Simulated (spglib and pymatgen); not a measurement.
## Ca3Mg in Pm-3m

Space group Pm-3m (No. 221); a = b = c = 5.2888 Å, α = β = γ = 90.00°

```tsv
atom	site	symmetry	x	y	z
Ca	3c	4/mm.m	0.0000	0.5000	0.5000
Mg	1a	m-3m	0.0000	0.0000	0.0000
```

In a 2×2×2 supercell of the conventional cell, repeated periodically, the Ca atom at (0.0000, 0.5000, 0.5000) of the first cell is removed; no atom relaxes.

### Question
What space group results, and how do the sites split?

### Answer
Tetragonal, point group 4/mmm (order 16, from 48), Pearson symbol tP31. Sites in one of the equivalent settings:

Space group P4/mmm (No. 123); a = b = c = 10.5776 Å, α = β = γ = 90.00°

```csv
atom,site,symmetry,x,y,z
Ca,8s,.m.,0.0000,0.2500,0.2500
Ca,8t,.m.,0.2500,0.5000,0.2500
Ca,2f,mmm.,0.0000,0.5000,0.0000
Ca,1c,4/mmm,0.5000,0.5000,0.0000
Ca,1b,4/mmm,0.0000,0.0000,0.5000
Ca,2e,mmm.,0.0000,0.5000,0.5000
Ca,1d,4/mmm,0.5000,0.5000,0.5000
Mg,4j,m.2m,0.2500,0.2500,0.0000
Mg,4k,m.2m,0.2500,0.2500,0.5000
```

Structure: Materials Project mp-1094857, relaxed with DFT. Worked out with spglib and pymatgen to 0.01 Å.
